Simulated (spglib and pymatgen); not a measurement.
```cif
data_Br8Ge8S12
_chemical_formula_sum 'Ge8 S12 Br8'
_space_group_name_H-M_alt 'P-1'
_space_group_IT_number 2
_space_group_name_Hall '-P 1'
_cell_length_a 9.14536
_cell_length_b 10.18258
_cell_length_c 10.37074
_cell_angle_alpha 86.162
_cell_angle_beta 63.954
_cell_angle_gamma 89.954
loop_
_atom_site_label
_atom_site_type_symbol
_atom_site_symmetry_multiplicity
_atom_site_Wyckoff_symbol
_atom_site_fract_x
_atom_site_fract_y
_atom_site_fract_z
_atom_site_occupancy
Ge1 Ge 2 i 0.25820 0.17880 0.74150 1
Ge2 Ge 2 i 0.69800 0.50890 0.17710 1
Ge3 Ge 2 i 0.36500 0.69750 0.33290 1
Ge4 Ge 2 i 0.35830 0.22700 0.01590 1
S1 S 2 i 0.21350 0.08830 0.95700 1
S2 S 2 i 0.15180 0.37570 0.74720 1
S3 S 2 i 0.51500 0.17020 0.57720 1
S4 S 2 i 0.26290 0.42880 0.04550 1
S5 S 2 i 0.43690 0.48950 0.33430 1
S6 S 2 i 0.37540 0.77700 0.12390 1
Br1 Br 2 i 0.11590 0.04340 0.66590 1
Br2 Br 2 i 0.09450 0.69340 0.49130 1
Br3 Br 2 i 0.32340 0.14760 0.23970 1
Br4 Br 2 i 0.79140 0.29970 0.16550 1
```

**Question.** Compute the powder pattern for Cu Kα1 radiation (λ = 1.54056 Å).

**Answer.** Simulated powder pattern, Cu Kα1, λ = 1.54056 Å (kinematic, ideal powder, no thermal factors, no anomalous dispersion; the 30 strongest lines at most, above 1 %, up to 2θ = 90°):

```
2θ (°)  d (Å)  I/Imax (%)             hkl
------  -----  ----------  --------------
10.76   8.212          24           (100)
13.37   6.615          26        (0 -1 1)
13.64   6.487          84  (111)+(1 -1 0)
17.26   5.134          56        (-1 0 1)
17.29   5.124          22           (102)
17.45   5.077          34           (020)
19.09   4.646          19           (002)
19.87   4.465          62        (1 -1 2)
20.24   4.383          35           (121)
20.25   4.382          84        (1 -2 0)
20.41   4.348          31           (012)
20.84   4.258          24           (120)
21.28   4.171          30           (211)
21.60   4.111          18        (0 -1 2)
21.62   4.106          51           (200)
23.10   3.846          25           (212)
27.31   3.262         100        (-2 0 1)
27.48   3.243          94  (222)+(2 -2 0)
27.92   3.193          74        (1 -1 3)
28.17   3.165          84        (1 -3 0)
32.40   2.761          21        (1 -2 3)
33.74   2.654          28  (232)+(2 -3 0)
36.69   2.448          21        (1 -4 0)
36.95   2.431          22        (1 -1 4)
44.77   2.023          28     (421)+(414)
45.70   1.984          39           (315)
45.81   1.979          28        (-3 3 1)
46.46   1.953          39        (2 -4 3)
46.54   1.950          34        (1 1 -4)
47.06   1.929          46  (152)+(-1 5 1)
```

Coordinates from mp-540792 of the Materials Project (computed, not measured). Worked out with spglib and pymatgen to 0.01 Å.
